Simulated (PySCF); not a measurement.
A run for PySCF: R-M06-2X/def2-TZVPPD on CH4O (SMILES CO) with ghost functions.

```python
from pyscf import gto, dft

mol = gto.M(
    atom='''
    C    -0.34721479    0.45845580    4.33582318
    O     0.31812407   -0.61321240    3.69172850
    H     0.06788734    1.43430873    4.05570425
    H    -0.20964651    0.32535289    5.40873550
    H    -1.42397492    0.46525302    4.12689768
    H     0.19964829   -0.50944753    2.73768061
    ghost-P   -0.42108893    0.09915335    0.32329410
    ghost-H   -1.76833020    0.27508622   -0.07530665
    ghost-H    0.04392685    1.26213549   -0.33703987
    ghost-H   -0.10115454   -0.77226859   -0.74561368
    ''',
    basis='def2-tzvppd',
    charge=0, spin=0, verbose=4, max_memory=1800)
mf = dft.RKS(mol, xc='m062x').density_fit(auxbasis='def2-universal-jkfit')
mf.grids.level = 4
mf.conv_tol = 1e-9
mf.max_cycle = 150
mf.kernel()
mf.dip_moment()
```

It printed:

```
PySCF version 2.14.0

[INPUT] verbose = 4
[INPUT] num. atoms = 10
[INPUT] num. electrons = 18
[INPUT] charge = 0
[INPUT] spin (= nelec alpha-beta = 2S) = 0
[INPUT] symmetry False subgroup None
[INPUT] Mole.unit = angstrom
[INPUT] Symbol           X                Y                Z      unit          X                Y                Z       unit  Magmom
[INPUT]  1 C     -0.347214790000   0.458455800000   4.335823180000 AA   -0.656140859498   0.866355902218   8.193518334741 Bohr   0.0
[INPUT]  2 O      0.318124070000  -0.613212400000   3.691728500000 AA    0.601167365932  -1.158803492187   6.976355791251 Bohr   0.0
[INPUT]  3 H      0.067887340000   1.434308730000   4.055704250000 AA    0.128288479925   2.710450677773   7.664170274735 Bohr   0.0
[INPUT]  4 H     -0.209646510000   0.325352890000   5.408735500000 AA   -0.396174486871   0.614827855936  10.221028775212 Bohr   0.0
[INPUT]  5 H     -1.423974920000   0.465253020000   4.126897680000 AA   -2.690922607049   0.879200786427   7.798706359303 Bohr   0.0
[INPUT]  6 H      0.199648290000  -0.509447530000   2.737680610000 AA    0.377280589338  -0.962716306536   5.173466569432 Bohr   0.0
[INPUT]  7 GHOST-P  -0.421088930000   0.099153350000   0.323294100000 AA   -0.795742751786   0.187372675833   0.610937306688 Bohr   0.0
[INPUT]  8 GHOST-H  -1.768330200000   0.275086220000  -0.075306650000 AA   -3.341659775797   0.519837616442  -0.142308943858 Bohr   0.0
[INPUT]  9 GHOST-H   0.043926850000   1.262135490000  -0.337039870000 AA    0.083009716015   2.385090408194  -0.636913047359 Bohr   0.0
[INPUT] 10 GHOST-H  -0.101154540000  -0.772268590000  -0.745613680000 AA   -0.191154376856  -1.459376129704  -1.409005649929 Bohr   0.0

nuclear repulsion = 40.3087912909081
number of shells = 92
number of NR pGTOs = 309
number of NR cGTOs = 244
basis = def2-tzvppd
ecp = {}


******** <class 'pyscf.df.df_jk.DFRKS'> ********
method = DFRKS
initial guess = minao
damping factor = 0
level_shift factor = 0
DIIS = <class 'pyscf.scf.diis.CDIIS'>
diis_start_cycle = 1
diis_space = 8
diis_damp = 0
SCF conv_tol = 1e-09
SCF conv_tol_grad = None
SCF max_cycles = 150
direct_scf = False
XC library pyscf.dft.libxc version 7.1.2
    S. Lehtola, C. Steigemann, M. J. T. Oliveira, and M. A. L. Marques,  SoftwareX 7, 1–5 (2018)
XC functionals = m062x
    Y. Zhao and D. G. Truhlar,  Theor. Chem. Acc. 120, 215 (2008)
    Y. Zhao and D. G. Truhlar,  Theor. Chem. Acc. 120, 215 (2008)
radial grids:
    Treutler-Ahlrichs [JCP 102, 346 (1995); DOI:10.1063/1.469408] (M4) radial grids

becke partition: Becke, JCP 88, 2547 (1988); DOI:10.1063/1.454033
pruning grids: <function nwchem_prune>
grids dens level: 4
symmetrized grids: False
atomic radii adjust function: <function treutler_atomic_radii_adjust>
small_rho_cutoff = 0
Set gradient conv threshold to 3.16228e-05
Initial guess from minao.
tot grids = 195904
******** <class 'pyscf.df.df.DF'> ********
auxbasis = def2-universal-jkfit
init E= -115.743536364109
  HOMO = -0.363078324210786  LUMO = -0.0124657098829921  gap/eV = 9.54066
cycle= 1 E= -115.66763679571  delta_E= 0.0759  |g|= 0.526  |ddm|= 1.52
  HOMO = -0.254388101633079  LUMO = 0.00102495396407676  gap/eV = 6.95014
cycle= 2 E= -115.649048377613  delta_E= 0.0186  |g|= 0.645  |ddm|= 0.664
  HOMO = -0.357379371415288  LUMO = 0.000269890558918462  gap/eV = 9.73213
cycle= 3 E= -115.718938651879  delta_E= -0.0699  |g|= 0.0332  |ddm|= 0.286
  HOMO = -0.355582201544053  LUMO = 0.00168918830104303  gap/eV = 9.72185
cycle= 4 E= -115.719127929245  delta_E= -0.000189  |g|= 0.00723  |ddm|= 0.0363
  HOMO = -0.355631993573656  LUMO = 0.00152163521536153  gap/eV = 9.71865
cycle= 5 E= -115.719138625557  delta_E= -1.07e-05  |g|= 0.00244  |ddm|= 0.00799
  HOMO = -0.355942297512758  LUMO = 0.00152625837982612  gap/eV = 9.72721
cycle= 6 E= -115.719140003496  delta_E= -1.38e-06  |g|= 0.000621  |ddm|= 0.00209
  HOMO = -0.355855433305383  LUMO = 0.00155032292214585  gap/eV = 9.72551
cycle= 7 E= -115.719140100126  delta_E= -9.66e-08  |g|= 8.08e-05  |ddm|= 0.000791
  HOMO = -0.355872787693926  LUMO = 0.00154596399611862  gap/eV = 9.72586
cycle= 8 E= -115.719140102786  delta_E= -2.66e-09  |g|= 1.61e-05  |ddm|= 0.000143
  HOMO = -0.355873793858002  LUMO = 0.00154675323315345  gap/eV = 9.72591
cycle= 9 E= -115.7191401029  delta_E= -1.15e-10  |g|= 2.89e-06  |ddm|= 2.7e-05
  HOMO = -0.355873840036558  LUMO = 0.00154671623182878  gap/eV = 9.72591
Extra cycle  E= -115.719140102903  delta_E= -2.5e-12  |g|= 1.71e-06  |ddm|= 4.96e-06
converged SCF energy = -115.719140102903
Dipole moment(X, Y, Z, Debye): -0.84694,  1.23199, -0.79045
```

Self-consistency was reached.

Cost: around 60 core-seconds (rough).
